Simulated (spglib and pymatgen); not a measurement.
**K2Te2Pd structure problem**

The cell below is in an arbitrary setting: basis, origin, orientation and order of atoms are not standard.

```
K2Te2Pd
1.0
    2.04668     4.33757   -16.32425
    2.04668    -4.33757    -5.44142
   -4.09335     0.00000    10.88283
K Pd Te
2 1 2
Direct
  0.06052   0.82090   0.03622
  0.62552   0.38590   0.60122
  0.34302   0.10340   0.31872
  0.84302   0.20662   0.12033
  0.84302   0.00018   0.51711
```

### Question
Reduce this cell to its standard setting and name the space group.

### Answer
Orthorhombic, point group mmm, Pearson symbol oI10; the primitive cell holds 5 atoms. Sites, in one of the equivalent choices of origin:

Space group Immm (No. 71); a = 4.0934 Å, b = 8.6751 Å, c = 10.8828 Å, α = β = γ = 90.00°

| atom | site | symmetry | x | y | z |
|---|---|---|---|---|---|
| K | 4i | mm2 | 0.0000 | 0.0000 | 0.2825 |
| Te | 4h | m2m | 0.5000 | 0.1984 | 0.0000 |
| Pd | 2a | mmm | 0.0000 | 0.0000 | 0.0000 |

Coordinates from mp-1068813 of the Materials Project (computed, not measured). (spglib and pymatgen; tolerance 0.01 Å.)
